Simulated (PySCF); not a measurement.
Gas-phase reaction: 2 WF6 + 3 H2O2 → 2 WOF4 + 2 HO2 + 4 HF

Method: PySCF energies (xtb for GFN2) plus ideal-gas RRHO corrections (1 bar). † marks an energy on the PBE0/def2-TZVP geometry and frequencies; other levels use their own. Open shells (unrestricted): HO2 (multiplicity 2); the rest are closed-shell singlets. GFN2 has no spin-polarisation term. W: scalar-relativistic def2 core potential, no spin-orbit coupling. Warning, point group unlike the PBE0 one: H2O2 (GFN2-xTB).

| level | ΔH°(298 K), kJ |
|---|---|
| GFN2-xTB | 1206 |
| HF/def2-TZVP† | ? |
| PBE0/def2-QZVP† | 25 |
| PBE0/def2-SVP† | 92 |
| r2SCAN/def2-TZVP† | ? |
| LDA/def2-TZVP† | 206 |
| ωB97X-V/def2-TZVP† | ? |

Q: Some entries are withheld; supply them.

A: 
- HF/def2-TZVP†, ΔH°(298 K), kJ: -125
- r2SCAN/def2-TZVP†, ΔH°(298 K), kJ: 79
- ωB97X-V/def2-TZVP†, ΔH°(298 K), kJ: 64
